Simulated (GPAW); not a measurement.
**La2Fe2S2O3: parallel, opposed and spinless runs**

A self-consistent run ends on one state, which hangs on the start. Several orders of La2Fe2S2O3 are started in GPAW and their energies compared.

Program: GPAW 26.7.0. Level of theory: PBE with U = 4.5 eV on Fe d; plane waves with GPAW's PAW setups, scalar-relativistic. Results are calculated unless marked as measured.

**What experiment says.**

“Magnetic and Structural Properties of the Iron Oxychalcogenides La2O2Fe2OM2 (M= S, Se)” (2018, arxiv:1801.00342) reports for La2Fe2O3S2, tetragonal layered oxychalcogenide, by neutron powder diffraction, magnetic Rietveld (solid-state synthesised powder, 4 K): moment (ordered Fe2+ moment) 2.32 ± 0.04 μB [moment depends on the assumed non-collinear AFM3 magnetic model].

Most raw output is cut from this account.

### Step 1. The structure

The structure is tetragonal, space group I4/mmm (No. 139). Conventional cell: a = 4.048 Å, b = 4.048 Å, c = 18.184 Å, α = 90.00°, β = 90.00°, γ = 90.00°. Nearest to La lie 5 O at 2.37 to 3.31 Å and 4 S at 3.27 Å. Nearest to Fe lie 2 O at 2.02 Å and 4 S at 2.66 Å. Nearest to S lie 4 Fe at 2.66 Å and 4 La at 3.27 Å. Nearest to O lie 4 La at 2.37 Å. Nearest to O lie 4 Fe at 2.02 Å. Farther neighbours and most contacts between anions are not listed.

The cell comes from a database of computed structures and need not be the stable phase.

### Step 2. Start 1: ferro ++

The parallel start comes first: it fits the smallest cell, keeps the most symmetry and shows whether parallel moments form. A Hubbard term is added for the open shell, at a value in common use.

order1.py reads:

```python
import json
import numpy as np
from ase import Atoms
from ase.parallel import paropen, parprint
from gpaw import GPAW

atoms = Atoms(['La', 'La', 'Fe', 'Fe', 'S', 'S', 'O', 'O', 'O'],
    cell=[[-2.023877, 2.023877, 9.092222],
         [2.023877, -2.023877, 9.092222],
         [2.023877, 2.023877, -9.092222]],
    scaled_positions=[[0.181801, 0.181801, 0.0],
         [0.818199, 0.818199, 0.0],
         [0.5, 0.0, 0.5],
         [0.0, 0.5, 0.5],
         [0.404915, 0.404915, 0.0],
         [0.595085, 0.595085, 0.0],
         [0.75, 0.25, 0.5],
         [0.25, 0.75, 0.5],
         [0.0, 0.0, 0.0]],
    pbc=True,
    magmoms=[0.0, 0.0, 4.0, 4.0, 0.0, 0.0, 0.0, 0.0, 0.0])
atoms.calc = GPAW(mode={'name': 'pw', 'ecut': 700},
    xc='PBE',
    kpts={'size': (8, 8, 8), 'gamma': True},
    occupations={'name': 'fermi-dirac', 'width': 0.05},
    convergence={'density': 1e-05, 'energy': 1e-05},
    maxiter=200,
    setups={'Fe': ':d,4.5'},
    symmetry={'tolerance': 1e-4},
    txt='order1.txt')
e = atoms.get_potential_energy(force_consistent=True)
res = {'free_energy': e, 'energy_sigma0': atoms.get_potential_energy(), 'fermi_energy': atoms.calc.get_fermi_level()}
res['moments'] = atoms.get_magnetic_moments().tolist()
res['total'] = atoms.get_magnetic_moment()
parprint('site moments (muB):', np.round(res['moments'], 3))
parprint(f"total moment: {res['total']:.3f} muB")
parprint(f'free energy: {e:.6f} eV')
atoms.calc.write('order1.gpw')
with paropen('results.json', 'w') as f:
    json.dump(res, f)
```

Launch:

```
$ OMP_NUM_THREADS=1 mpirun -n 4 gpaw python order1.py > order1.log
```

It took 17 min on 4 MPI ranks of Arm Neoverse V2, shared host; peak memory 4.1 GiB; 68 min of CPU time.

The program warns that the cell vectors are strongly skewed. A reduced cell would be the safer input.

Spin moment in the augmentation sphere by atom:

```csv
atom,spin moment in the augmentation sphere (μB)
La1,0.01
La2,0.01
Fe3,3.58
Fe4,3.58
S5,0.08
S6,0.08
O7,0.00
O8,0.00
O9,0.13
```

This step gave:

| Item | Value |
| --- | --- |
| magnetization | 8 μB |
| final state | ferromagnetic |

After 20 cycles the largest moment stands at 3.58 μB.

### Step 3. Start 2: antiferro +-

Another pattern of signs weighs the neighbour shells otherwise.

order2.py is the script of step 2 with these lines changed:

```diff
@@ -20,3 +20,3 @@
     pbc=True,
-    magmoms=[0.0, 0.0, 4.0, 4.0, 0.0, 0.0, 0.0, 0.0, 0.0])
+    magmoms=[0.0, 0.0, 4.0, -4.0, 0.0, 0.0, 0.0, 0.0, 0.0])
 atoms.calc = GPAW(mode={'name': 'pw', 'ecut': 700},
@@ -29,3 +29,3 @@
     symmetry={'tolerance': 1e-4},
-    txt='order1.txt')
+    txt='order2.txt')
 e = atoms.get_potential_energy(force_consistent=True)
@@ -37,3 +37,3 @@
 parprint(f'free energy: {e:.6f} eV')
-atoms.calc.write('order1.gpw')
+atoms.calc.write('order2.gpw')
 with paropen('results.json', 'w') as f:
```

Launch:

```
$ OMP_NUM_THREADS=1 mpirun -n 4 gpaw python order2.py > order2.log
```

Wall time 31 min (4 MPI ranks); peak memory 4.2 GiB; 2.1 h of CPU time.

Spin moment in the augmentation sphere by atom:

```csv
atom,spin moment in the augmentation sphere (μB)
La1,0.00
La2,0.00
Fe3,3.55
Fe4,-3.55
S5,0.00
S6,0.00
O7,0.00
O8,0.00
O9,0.00
```

Numbers from this step:

```
magnetization : 0 μB
final state   : antiferromagnetic
```

It lies 53.5 meV a seeded atom under the first start, and its largest moment is 3.55 μB against 3.58 μB.

### Step 4. Run 3 (no spin polarisation)

This run holds no moments, which gives a state to set the others against.

nospin.py is the script of step 3 with these lines changed:

```diff
@@ -19,4 +19,3 @@
          [0.0, 0.0, 0.0]],
-    pbc=True,
-    magmoms=[0.0, 0.0, 4.0, -4.0, 0.0, 0.0, 0.0, 0.0, 0.0])
+    pbc=True)
 atoms.calc = GPAW(mode={'name': 'pw', 'ecut': 700},
@@ -29,11 +28,7 @@
     symmetry={'tolerance': 1e-4},
-    txt='order2.txt')
+    txt='nospin.txt')
 e = atoms.get_potential_energy(force_consistent=True)
 res = {'free_energy': e, 'energy_sigma0': atoms.get_potential_energy(), 'fermi_energy': atoms.calc.get_fermi_level()}
-res['moments'] = atoms.get_magnetic_moments().tolist()
-res['total'] = atoms.get_magnetic_moment()
-parprint('site moments (muB):', np.round(res['moments'], 3))
-parprint(f"total moment: {res['total']:.3f} muB")
 parprint(f'free energy: {e:.6f} eV')
-atoms.calc.write('order2.gpw')
+atoms.calc.write('nospin.gpw')
 with paropen('results.json', 'w') as f:
```

Launch:

```
$ OMP_NUM_THREADS=1 mpirun -n 4 gpaw python nospin.py > nospin.log
```

Wall time 9.7 min (4 MPI ranks); peak memory 3.1 GiB.

Read from the output:

```yaml
final_state: non-magnetic (no spin polarisation)
```

It lies 2362 meV a seeded atom over the first start.

### Step 5. Energies of the orders

These are free energies at a smearing of 0.05 eV, so its entropy term is in the differences. They are divided by the number of seeded atoms, so that cells of unlike size compare.

Orders:

```csv
start,final state,typed order kept,energy over the lowest (meV a seeded atom),largest site moment (μB),net moment (μB a primitive cell),mesh matched,CPU time (s)
ferro ++,ferromagnetic,yes,53.54,3.579,8,yes,4073
antiferro +-,antiferromagnetic,yes,0,3.554,0,yes,7399
no spin polarisation,non-magnetic,-,2415,0,0,yes,2336
```

### Step 6. Results

```
lowest state found                      : antiferromagnetic (typed antiferro +-)
largest site moment                     : 3.55 μB
next state                              : ferromagnetic, 53.5 meV a seeded atom higher
run without spin seeds, over the lowest : 2415 meV a seeded atom
```

What this shows: The lowest state found is antiferromagnetic, reached from the start antiferro +-, with moments up to 3.55 μB. The next state costs 54 meV a seeded atom. Only 3 starts are shown; other collinear patterns, canted and longer-period orders are not. Computed site moments are spin alone, inside the augmentation sphere; measured ones also hold the orbital part and what lies outside the sphere, and fluctuations can lower them. Under a U a part-filled d shell can order its orbitals; no such lower state was searched for, and the cell's symmetry can forbid it.

Comparison with the measured values:

| quantity | measured | PBE with U = 4.5 eV on Fe d |
| --- | --- | --- |
| moment (Fe) (μB) | 2.32 | 3.55 (+53.2 %) |

Measured values from arxiv:1801.00342 (2018).

How well it matches: The moment is off by +53.2 %. No cell relaxation is part of this session.

[Logs and program files are shortened in this print: banners, set-up blocks, solver, clock and traceback lines can be left out without a mark of their own.]

[Logs are printed without paths, hosts, clocks, repeated set-up lines and the standing remarks that a program may print on its own settings, such as how far it seeks lower states.]

[Hosts, paths, dates, database ids (printed as entryN), source tags and the programs' standing remarks are cut or masked in the printed files.]

[Where a cell is said to come from a database of computed structures, the database is the Materials Project.]
